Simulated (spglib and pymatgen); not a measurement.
An unreduced description of a crystal follows.

```xyz
38
Lattice="4.1952 -3.4157 -23.6132 9.3350 -2.7500 -22.1843 6.8947 -7.4624 -21.3242" Properties=species:S:1:pos:R:3 pbc="T T T"
C      4.1851    -3.8762   -17.6511
C      3.2860    -2.9031   -14.8704
C      6.7333    -6.6343   -25.5325
C      7.6324    -7.6074   -28.3132
C      8.9065    -8.9865   -32.2539
C      5.4592    -5.2553   -21.5918
F      7.2675    -2.6849   -19.1800
F      8.1018    -5.2891   -31.0816
F      8.7043    -4.2400   -23.6240
F      9.5386    -6.8443   -35.5256
K     10.7658    -6.4713   -29.9999
K     12.1006    -7.9160   -34.1283
K     11.6001    -9.0756   -41.9015
K     12.9349   -10.5203   -46.0299
O     13.7337    -8.7576   -43.8557
O     11.3831    -5.4994   -32.6735
O      6.5559    -5.7283   -21.0717
O     15.0092   -10.1395   -47.8029
O      6.6991    -5.4103   -25.9798
O     11.5256    -5.1820   -37.5816
O     12.4568    -7.3769   -39.9086
O     17.1448   -11.2634   -54.9584
O      5.2805    -4.3473   -17.1242
O     12.6594    -6.8816   -36.6203
O      5.4230    -4.0298   -22.0324
O      8.6917    -6.8523   -28.2274
O      9.9671    -8.2341   -32.1746
O     15.8678    -9.8818   -51.0116
O      4.3494    -2.1524   -14.7974
O     10.1069    -4.1190   -28.7261
O      7.8329    -7.1099   -25.0184
O      4.1467    -2.6477   -18.0856
Pb     9.3779    -4.9691   -25.7074
Pb     8.8202    -6.0667   -33.3036
Pb    13.4885    -9.4182   -38.4209
Pb    10.2122    -7.5734   -37.6090
Pb     7.4282    -4.5601   -28.9983
Pb     7.9859    -3.4625   -21.4020
```

**Question.** What is the symmetry of this crystal? Give space group, standard cell and sites.

**Answer.** Hexagonal, point group 6/mmm, Pearson symbol hP38; the primitive cell holds 38 atoms. Sites, in one of the equivalent choices of origin:

Space group P6₃/mmc (No. 194); a = 5.3761 Å, b = 5.3761 Å, c = 23.6209 Å, α = 90.00°, β = 90.00°, γ = 120.00°

| atom | site | symmetry | x | y | z |
|---|---|---|---|---|---|
| K | 4f | 3m. | 0.6667 | 0.3333 | 0.1532 |
| Pb | 2c | -6m2 | 0.3333 | 0.6667 | 0.2500 |
| Pb | 4f | 3m. | 0.3333 | 0.6667 | 0.0481 |
| C | 4e | 3m. | 0.0000 | 0.0000 | 0.0652 |
| C | 2b | -6m2 | 0.0000 | 0.0000 | 0.2500 |
| O | 12k | .m. | 0.2800 | 0.1400 | 0.0649 |
| O | 6h | mm2 | 0.2798 | 0.1399 | 0.2500 |
| F | 4f | 3m. | 0.3333 | 0.6667 | 0.1458 |

Structure: Materials Project mp-1194624, relaxed with DFT. (spglib and pymatgen; tolerance 0.01 Å.)
